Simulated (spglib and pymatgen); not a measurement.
Space group Pnnm (No. 58); a = 4.706 Å, b = 5.447 Å, c = 2.846 Å, α = β = γ = 90.00°

```tsv
atom	site	symmetry	x	y	z
Cr	2a	..2/m	0.0000	0.0000	0.0000
B	4g	..m	0.1633	0.6318	0.0000
B	4g	..m	0.2252	0.3197	0.0000
```

Problem. What layers does a cut along (010) meet, and what is the surface unit cell?

Solution. Surface mesh 2.846 Å × 4.706 Å, angle 90.0°, area 13.39 Å². The stacking repeats (up to a lateral shift) every 5.447 Å. Layers (atoms within 0.1 Å grouped), per mesh:

| layer | height (Å) | atoms | gap to next (Å) |
|---|---|---|---|
| 1 | 0.00 | B | 0.26 |
| 2 | 0.26 | B | 0.72 |
| 3 | 0.98 | Cr | 0.72 |
| 4 | 1.70 | B | 0.26 |
| 5 | 1.96 | B | 0.76 |
| 6 | 2.72 | B | 0.26 |
| 7 | 2.99 | B | 0.72 |
| 8 | 3.71 | Cr | 0.72 |
| 9 | 4.42 | B | 0.26 |
| 10 | 4.69 | B | 0.76 |

Coordinates from mp-1078278 of the Materials Project (computed, not measured). Analysis: spglib and pymatgen, 0.01 Å.
